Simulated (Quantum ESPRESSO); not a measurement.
**KMgClF2 (changed cell): field gradients at the nuclei**

```xyz
5
Lattice="4.1585 0.0000 0.0000 0.0000 4.9544 0.0000 0.0000 0.0000 4.1585" Properties=species:S:1:pos:R:3 pbc="T T T"
K      2.0792     2.4772     2.0792
Mg     0.0000     0.0000     0.0000
Cl     0.0000     2.4772     0.0000
F      2.0792     0.0000     0.0000
F      0.0000     0.0000     2.0792
```
The cell was made here from a computed Materials Project entry: one of 3 F replaced by Cl, cell and atoms relaxed (PBE without dispersion, pw.x of a modified build of Quantum ESPRESSO, symmetry kept). The parent is KMgF3 in Pm-3m; whether this form has been observed was not checked. The swapped cell is a model, not a known phase. Stability against distortions was not tested.

Computed: field gradients by a PBE PAW density (pw.x of Quantum ESPRESSO, JTH datasets) with the all-electron reconstruction of Petrilli and co-workers, 25 Ha, k-mesh 6×6×6 through Γ.

```json
[
 {"site": "K (atom 1)", "site symmetry": "4/mmm", "Vzz (10²¹ V/m²)": "1.78", "η_Q": "0.00", "∣C_Q∣ (MHz)": "2.52 (³⁹K)"},
 {"site": "Mg (atom 2)", "site symmetry": "4/mmm", "Vzz (10²¹ V/m²)": "1.31", "η_Q": "0.00", "∣C_Q∣ (MHz)": "6.32 (²⁵Mg)"},
 {"site": "Cl (atom 3)", "site symmetry": "4/mmm", "Vzz (10²¹ V/m²)": "6.54", "η_Q": "0.00", "∣C_Q∣ (MHz)": "12.9 (³⁵Cl)"},
 {"site": "F (atoms 4, 5)", "site symmetry": "mmm", "Vzz (10²¹ V/m²)": "6.29", "η_Q": "0.24", "∣C_Q∣ (MHz)": "–"}
]
```

Quadrupole moments taken as inputs (sizes, barn, from the tables of PySCF and pymatgen): ³⁹K 0.0585, ²⁵Mg 0.199, ³⁵Cl 0.0817.

Convention: |Vzz| is the largest principal value, η_Q = (Vxx − Vyy)/Vzz, |C_Q| = |eQVzz/h|. Cores are frozen. Against all-electron runs on small test molecules, this scheme's |Vzz| missed by +10 % on K, −3 to −9 % on Cl, −6 to +4 % (−29 % in KF) on F. Mg had no test against all-electron runs. The structure is static (0 K, no zero-point motion).
